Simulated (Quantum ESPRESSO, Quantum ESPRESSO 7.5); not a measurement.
# KGeF3 (cubic perovskite type): gap and tunnelling decay against the lattice constant

Wanted: energy, gap and decay constants of KGeF3 (cubic perovskite type) over a range of lattice constants.

Method: plane-wave DFT, PBE, GBRV ultrasoft pseudopotentials, in Quantum ESPRESSO 7.5.

The structure was built from a prototype and need not be the compound's stable phase.

## Step 1: Starting point

It takes space group Pm-3m (No. 221, cubic). The conventional cell has a = 4.164 Å, b = 4.164 Å, c = 4.164 Å, α = 90.00°, β = 90.00°, γ = 90.00°. Nearest to K lie 12 F at 2.94 Å. Nearest to F lie 2 Ge at 2.08 Å and 4 K at 2.94 Å. Nearest to Ge lie 6 F at 2.08 Å. Farther neighbours and most contacts between anions are not listed.

Coordinates:

```cif
data_structure
_symmetry_space_group_name_H-M 'P 1'
_symmetry_Int_Tables_number 1
_cell_length_a 4.1640
_cell_length_b 4.1640
_cell_length_c 4.1640
_cell_angle_alpha 90.000
_cell_angle_beta 90.000
_cell_angle_gamma 90.000
_cell_volume 72.20
loop_
_atom_site_label
_atom_site_type_symbol
_atom_site_fract_x
_atom_site_fract_y
_atom_site_fract_z
_atom_site_occupancy
K1 K 0.00000 0.00000 0.00000 1
F2 F 0.50000 0.50000 0.00000 1
Ge3 Ge 0.50000 0.50000 0.50000 1
F4 F 0.50000 0.00000 0.50000 1
F5 F 0.00000 0.50000 0.50000 1
```

## Step 2: SCF with pw.x, a = 4.164 Å

pwcond needs a cell whose third axis lies along the current and stands perpendicular to the other two.

a0.scf.in reads:

```
&control
  prefix = 'a0.scf'
  outdir = './out'
  pseudo_dir = './pseudo'
  calculation = 'scf'
  tprnfor = .true.
/
&system
  ibrav = 0
  nat = 5
  ntyp = 3
  ecutwfc = 40
  ecutrho = 200
  occupations = 'fixed'
  nbnd = 26
/
&electrons
  conv_thr = 1e-09
  mixing_beta = 0.6
  electron_maxstep = 120
/
ATOMIC_SPECIES
  K   39.0983  k_pbe_v1.4.uspp.F.UPF
  F   18.9984  f_pbe_v1.4.uspp.F.UPF
  Ge  72.6300  ge_pbe_v1.4.uspp.F.UPF
CELL_PARAMETERS angstrom
  4.16400000000000 0.00000000000000 0.00000000000000
  0.00000000000000 4.16400000000000 0.00000000000000
  0.00000000000000 0.00000000000000 4.16400000000000
ATOMIC_POSITIONS crystal
  K   0.000000000000 0.000000000000 0.000000000000
  F   0.500000000000 0.500000000000 0.000000000000
  Ge  0.500000000000 0.500000000000 0.500000000000
  F   0.500000000000 0.000000000000 0.500000000000
  F   0.000000000000 0.500000000000 0.500000000000
K_POINTS automatic
  6 6 6 0 0 0
```

On the command line:

```
OMP_NUM_THREADS=1 mpirun -n 2 pw.x -nk 2 -in a0.scf.in > a0.scf.out
```

The program printed:

```text
Program PWSCF v.7.5 starts
[citation notice left out]

     Parallel version (MPI & OpenMP), running on       2 processor cores
     Number of MPI processes:                 2
     Threads/MPI process:                     1

     MPI processes distributed on     1 nodes
[...]
Current dimensions of program PWSCF are:
     Max number of different atomic species (ntypx) = 10
     Max number of k-points (npk) =  40000
     Max angular momentum in pseudopotentials (lmaxx) =  4
     Message from routine setup:
     using ibrav=0 with symmetry is DISCOURAGED, use correct ibrav instead

     K-points division:     npool     =       2
     Subspace diagonalization in iterative solution of the eigenvalue problem:
     a serial algorithm will be used

     G-vector sticks info
     --------------------
     sticks:   dense  smooth     PW     G-vecs:    dense   smooth      PW
     Sum         981     793    241                23127    16663    2897

     Using Slab Decomposition

     bravais-lattice index     =            0
     lattice parameter (alat)  =       7.8688  a.u.
     unit-cell volume          =     487.2241 (a.u.)^3
     number of atoms/cell      =            5
     number of atomic types    =            3
     number of electrons       =        44.00
     number of Kohn-Sham states=           26
     kinetic-energy cutoff     =      40.0000  Ry
     charge density cutoff     =     200.0000  Ry
     scf convergence threshold =      1.0E-09
     mixing beta               =       0.6000
     number of iterations used =            8  plain     mixing
     Exchange-correlation=  SLA  PW   PBX  PBC
                           (   1   4   3   4   0   0   0)

     celldm(1)=   7.868820  celldm(2)=   0.000000  celldm(3)=   0.000000
     celldm(4)=   0.000000  celldm(5)=   0.000000  celldm(6)=   0.000000

     crystal axes: (cart. coord. in units of alat)
               a(1) = (   1.000000   0.000000   0.000000 )
               a(2) = (   0.000000   1.000000   0.000000 )
               a(3) = (   0.000000   0.000000   1.000000 )

     reciprocal axes: (cart. coord. in units 2 pi/alat)
               b(1) = (  1.000000  0.000000  0.000000 )
               b(2) = (  0.000000  1.000000  0.000000 )
               b(3) = (  0.000000  0.000000  1.000000 )

     PseudoPot. # 1 for K  read from file:
     ./pseudo/k_pbe_v1.4.uspp.F.UPF
     Pseudo is Ultrasoft + core correction, Zval =  9.0
     Generated by new atomic code, or converted to UPF format
     Using radial grid of  841 points,  6 beta functions with:
                l(1) =   0
                l(2) =   0
                l(3) =   1
                l(4) =   1
                l(5) =   2
                l(6) =   2
     Q(r) pseudized with  6 coefficients,  rinner =    1.500   1.500   1.500
                                                       1.500   1.500

     PseudoPot. # 2 for F  read from file:
     ./pseudo/f_pbe_v1.4.uspp.F.UPF
     Pseudo is Ultrasoft, Zval =  7.0
     Generated by new atomic code, or converted to UPF format
     Using radial grid of  799 points,  4 beta functions with:
                l(1) =   0
                l(2) =   0
                l(3) =   1
                l(4) =   1
     Q(r) pseudized with  8 coefficients,  rinner =    0.950   0.950   0.950

     PseudoPot. # 3 for Ge read from file:
     ./pseudo/ge_pbe_v1.4.uspp.F.UPF
     Pseudo is Ultrasoft + core correction, Zval = 14.0
     Generated by new atomic code, or converted to UPF format
     Using radial grid of  873 points,  6 beta functions with:
                l(1) =   0
                l(2) =   0
                l(3) =   1
                l(4) =   1
                l(5) =   2
                l(6) =   2
     Q(r) pseudized with  8 coefficients,  rinner =    1.400   1.400   1.400
                                                       1.400   1.400

     atomic species   valence    mass     pseudopotential
     K                 9.00    39.09830     K ( 1.00)
     F                 7.00    18.99840     F ( 1.00)
     Ge               14.00    72.63000     Ge( 1.00)

     48 Sym. Ops., with inversion, found

   Cartesian axes

     site n.     atom                  positions (alat units)
         1        K      tau(   1) = (   0.0000000   0.0000000   0.0000000  )
         2        F      tau(   2) = (   0.5000000   0.5000000   0.0000000  )
         3        Ge     tau(   3) = (   0.5000000   0.5000000   0.5000000  )
         4        F      tau(   4) = (   0.5000000   0.0000000   0.5000000  )
         5        F      tau(   5) = (   0.0000000   0.5000000   0.5000000  )

     number of k points=    20
                       cart. coord. in units 2pi/alat
        k(    1) = (   0.0000000   0.0000000   0.0000000), wk =   0.0092593
        k(    2) = (   0.0000000   0.0000000   0.1666667), wk =   0.0555556
        k(    3) = (   0.0000000   0.0000000   0.3333333), wk =   0.0555556
        k(    4) = (   0.0000000   0.0000000  -0.5000000), wk =   0.0277778
        k(    5) = (   0.0000000   0.1666667   0.1666667), wk =   0.1111111
        k(    6) = (   0.0000000   0.1666667   0.3333333), wk =   0.2222222
        k(    7) = (   0.0000000   0.1666667  -0.5000000), wk =   0.1111111
        k(    8) = (   0.0000000   0.3333333   0.3333333), wk =   0.1111111
        k(    9) = (   0.0000000   0.3333333  -0.5000000), wk =   0.1111111
        k(   10) = (   0.0000000  -0.5000000  -0.5000000), wk =   0.0277778
[...]
k(   20) = (  -0.5000000  -0.5000000  -0.5000000), wk =   0.0092593

     Dense  grid:    23127 G-vectors     FFT dimensions: (  36,  36,  36)

     Smooth grid:    16663 G-vectors     FFT dimensions: (  32,  32,  32)

     Estimated max dynamical RAM per process >      62.82 MB

     Estimated total dynamical RAM >     119.99 MB

     Check: negative core charge=   -0.000001

     Initial potential from superposition of free atoms

     starting charge      43.4957, renormalised to      44.0000
     Starting wfcs are   29 randomized atomic wfcs

     total cpu time spent up to now is        1.3 secs

     per-process dynamical memory:    52.9 Mb

     Self-consistent Calculation

     iteration #  1     ecut=    40.00 Ry     beta= 0.60
     Davidson diagonalization with overlap
     ethr =  1.00E-02,  avg # of iterations =  2.4

     Threshold (ethr) on eigenvalues was too large:
     Diagonalizing with lowered threshold

     Davidson diagonalization with overlap
     ethr =  8.89E-04,  avg # of iterations =  1.9

     total cpu time spent up to now is        3.2 secs

     total energy              =    -416.66302831 Ry
     estimated scf accuracy    <       0.37134686 Ry

     iteration #  2     ecut=    40.00 Ry     beta= 0.60
[...]
total energy              =    -416.77654340 Ry
     estimated scf accuracy    <       0.22898268 Ry

     iteration #  3     ecut=    40.00 Ry     beta= 0.60
[...]
total energy              =    -416.81983380 Ry
     estimated scf accuracy    <       0.00213865 Ry

     iteration #  4     ecut=    40.00 Ry     beta= 0.60
[...]
total energy              =    -416.82147693 Ry
     estimated scf accuracy    <       0.00056910 Ry

     iteration #  5     ecut=    40.00 Ry     beta= 0.60
[...]
total energy              =    -416.82161050 Ry
     estimated scf accuracy    <       0.00002680 Ry

     iteration #  6     ecut=    40.00 Ry     beta= 0.60
[...]
total energy              =    -416.82161701 Ry
     estimated scf accuracy    <       0.00000101 Ry

     iteration #  7     ecut=    40.00 Ry     beta= 0.60
[...]
total energy              =    -416.82161773 Ry
     estimated scf accuracy    <       0.00000084 Ry

     iteration #  8     ecut=    40.00 Ry     beta= 0.60
[...]
total energy              =    -416.82161784 Ry
     estimated scf accuracy    <       0.00000002 Ry

     iteration #  9     ecut=    40.00 Ry     beta= 0.60
[...]
total energy              =    -416.82161785 Ry
     estimated scf accuracy    <          1.9E-09 Ry

     iteration # 10     ecut=    40.00 Ry     beta= 0.60
[...]
End of self-consistent calculation

          k = 0.0000 0.0000 0.0000 (  2103 PWs)   bands (ev):

   -23.1481 -17.7638 -17.7638 -17.4699 -17.0599 -17.0599 -17.0599 -15.9950
   -15.9950  -6.6244  -6.6244  -6.6244  -0.5681  -0.5681  -0.5681   2.0788
     2.0788   2.0788   2.1978   2.1978   2.1978   2.3286  11.4808  12.6445
    12.6445  14.8770

          k = 0.0000 0.0000 0.1667 (  2068 PWs)   bands (ev):

   -23.1446 -17.7633 -17.7192 -17.4244 -17.0606 -17.0606 -17.0599 -16.1109
   -15.9943  -6.6252  -6.6146  -6.6146  -0.8553  -0.5361  -0.5361   1.6188
     2.0331   2.0371   2.0371   2.1624   2.1624   3.4908  11.6837  12.8291
    12.8510  14.1844

          k = 0.0000 0.0000 0.3333 (  2056 PWs)   bands (ev):

   -23.1376 -17.7621 -17.6662 -17.2272 -17.0620 -17.0620 -17.0599 -16.4124
   -15.9929  -6.6291  -6.5957  -6.5957  -1.2945  -0.4692  -0.4692   1.3169
     1.9421   1.9421   1.9431   2.1003   2.1003   4.9986  11.4280  13.2901
    13.7146  13.8724

          k = 0.0000 0.0000-0.5000 (  2088 PWs)   bands (ev):

   -23.1341 -17.7616 -17.6543 -17.0626 -17.0626 -17.0599 -16.9786 -16.6984
   -15.9922  -6.6320  -6.5869  -6.5869  -1.4723  -0.4339  -0.4339   1.2151
     1.8901   1.8901   1.8991   2.0720   2.0720   5.8208  10.9042  13.5260
    13.7665  13.7665

          k = 0.0000 0.1667 0.1667 (  2079 PWs)   bands (ev):

   -23.1413 -17.7435 -17.6822 -17.3906 -17.0613 -17.0606 -17.0606 -16.1644
   -16.0530  -6.6362  -6.6075  -6.6060  -1.3833  -0.4986  -0.1310   1.4289
     1.8947   2.0006   2.0886   2.1175   2.2335   4.0754  11.9082  12.8514
    13.0392  14.0021

          k = 0.0000 0.1667 0.3333 (  2064 PWs)   bands (ev):

   -23.1348 -17.7371 -17.6092 -17.2201 -17.0626 -17.0619 -17.0606 -16.4369
   -16.0739  -6.6427  -6.6066  -6.5887  -1.8937  -0.4191   0.1783   1.2083
     1.7619   1.9131   2.0385   2.0588   2.2373   5.3490  11.5863  13.0777
    13.6149  13.8539

[...]
highest occupied, lowest unoccupied level (ev):     9.2292   10.1228

!    total energy              =    -416.82161785 Ry
     estimated scf accuracy    <          2.7E-10 Ry

     The total energy is the sum of the following terms:
     one-electron contribution =    -232.40563062 Ry
     hartree contribution      =     146.76572231 Ry
     xc contribution           =     -95.69980012 Ry
     ewald contribution        =    -235.48190943 Ry

     convergence has been achieved in  10 iterations

     Forces acting on atoms (cartesian axes, Ry/au):

     atom    1 type  1   force =     0.00000000    0.00000000    0.00000000
     atom    2 type  2   force =     0.00000000    0.00000000    0.00000000
     atom    3 type  3   force =     0.00000000    0.00000000    0.00000000
     atom    4 type  2   force =     0.00000000    0.00000000    0.00000000
     atom    5 type  2   force =     0.00000000    0.00000000    0.00000000

     Total force =     0.000000     Total SCF correction =     0.000000

[...]
=------------------------------------------------------------------------------=
   JOB DONE.
=------------------------------------------------------------------------------=
```

It took 16 s on 2 MPI ranks of Arm Neoverse N1, shared host; peak memory 0.21 GiB; 31 s of CPU time.

This step gave:

```
free energy                          : -5671.1470 eV
valence top, on the run's zero       : 9.229 eV
conduction bottom, on the run's zero : 10.12 eV
gap by band count                    : 0.8936 eV
```

(Continued in part 2 of 4.)

[Logs are printed without paths, hosts, clocks, repeated set-up lines and the standing remarks that a program may print on its own settings, such as how far it seeks lower states.]

[Hosts, paths, dates, database ids (printed as entryN), source tags and the programs' standing remarks are cut or masked in the printed files.]

[Maps of the electrostatic potential energy from the unnamed code leave out the sawtooth potential of an applied field or a dipole correction, so their vacuum need not be flat; planar profiles and work functions include it.]
